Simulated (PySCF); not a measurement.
Gas-phase reaction: 3 SiH3 + 3 C3H4 (cyclic) + H3SiOCH3 = 4 vinylsilane + CH3CO (acetyl)

Method: PySCF energies plus ideal-gas RRHO corrections (1 bar). † marks an energy on the PBE0/def2-TZVP geometry and frequencies; other levels use their own. MP2 freezes the core. Open shells (unrestricted): SiH3 (multiplicity 2), CH3CO (acetyl) (multiplicity 2); the rest are closed-shell singlets. MP2 isn't extrapolated to the basis-set limit; its ΔH°(298 K) is -764.3 kJ in def2-SVP and -798.3 kJ in def2-TZVPP. The harmonic model lacks anharmonicity and excited electronic states, which grow with temperature; levels with a mode under 35 cm⁻¹ are left out. Internal rotation in H3SiOCH3, vinylsilane, CH3CO (acetyl) is treated as a harmonic vibration of one conformer, which makes the entropy rough.

ΔH° and ΔS° at 298 K: BLYP/def2-TZVP† -807 kJ, -263 J/K; MP2/def2-TZVPP† -798 kJ, -263 J/K; PBE/def2-SVP -760 kJ, -260 J/K.

With the heat capacities included, give log10 K (1 bar) at 500, 1200, 1600, 1800, 2500 K from BLYP/def2-TZVP†, MP2/def2-TZVPP†, PBE/def2-SVP.


| T (K) | BLYP/def2-TZVP† | MP2/def2-TZVPP† | PBE/def2-SVP |
|---|---|---|---|
| 500 | 70.6 | 69.7 | 65.9 |
| 1200 | 22.0 | 21.6 | 20.2 |
| 1600 | 13.5 | 13.3 | 12.2 |
| 1800 | 10.7 | 10.5 | 9.6 |
| 2500 | 4.6 | 4.4 | 3.9 |
